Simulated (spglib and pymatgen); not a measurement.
Sc2Pd structure problem

A powder of Sc₂Pd is cubic.

Simulated powder pattern, Cu Kα, λ = 1.54184 Å (kinematic, ideal powder, no thermal factors, no anomalous dispersion; the 18 strongest lines at most, above 1 %, up to 2θ = 90°):

| 2θ (°) | I/Imax (%) |
|---|---|
| 12.30 | 26 |
| 24.74 | 26 |
| 28.64 | 9.4 |
| 35.27 | 18 |
| 37.48 | 100 |
| 40.95 | 21 |
| 42.92 | 7.0 |
| 43.56 | 17 |
| 52.41 | 10 |
| 55.13 | 4.0 |
| 56.71 | 6.9 |
| 63.29 | 23 |
| 64.76 | 6.7 |
| 68.57 | 4.2 |
| 69.04 | 13 |
| 75.94 | 16 |
| 79.53 | 3.2 |
| 79.97 | 4.2 |

Question: Assign Miller indices and find the cell.

Answer: Centring F, a = 12.468 Å, b = 12.468 Å, c = 12.468 Å, α = 90.00°, β = 90.00°, γ = 90.00°. Lines: 12.30° (111), 24.74° (222), 28.64° (400), 35.27° (422), 37.48° (511)+(333), 40.95° (440), 42.92° (531), 43.56° (442), 52.41° (711)+(551), 55.13° (642), 56.71° (731)+(553), 63.29° (660)+(822), 64.76° (555)+(751), 68.57° (911)+(753), 69.04° (842), 75.94° (933)+(755), 79.53° (773)+(951), 79.97° (10 2 2)+(666). The structure behind the pattern has space group Fd-3m, origin choice 1 (No. 227); the lines alone need not fix it.

Structure: Materials Project mp-1190862, relaxed with DFT. Analysis: spglib and pymatgen, 0.01 Å.
